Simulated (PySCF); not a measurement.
Gas-phase reaction: 3 InI + 2 Cl₂ ⇌ InI₃ + 2 InCl₂

Energies from PySCF, thermal terms from the rigid-rotor harmonic-oscillator model, ideal gas at 1 bar. † marks an energy on the PBE0/def2-TZVP geometry and frequencies; other levels use their own. MP2 freezes the core. Open shells (unrestricted): InCl₂ (multiplicity 2); the rest are closed-shell singlets. I, In: scalar-relativistic def2 core potential, no spin-orbit coupling. InCl₂: computed as isolated molecules; such fragments, hydroxides, amides, oligomers or adducts are transient or little studied in the gas. MP2 isn't extrapolated to the basis-set limit.

| level | ΔH°(298 K), kJ |
|---|---|
| HF/def2-TZVP† | -540 |
| MP2/def2-SVP† | -557 |
| MP2/def2-TZVPP† | -463 |
| PBE/def2-SVP | -429 |
| PBE/def2-TZVP† | ___ |
| LDA/def2-TZVP† | ___ |
| ωB97X-V/def2-TZVP† | ___ |

Fill in the missing entries.


- PBE/def2-TZVP†, ΔH°(298 K), kJ: -396
- LDA/def2-TZVP†, ΔH°(298 K), kJ: -442
- ωB97X-V/def2-TZVP†, ΔH°(298 K), kJ: -476
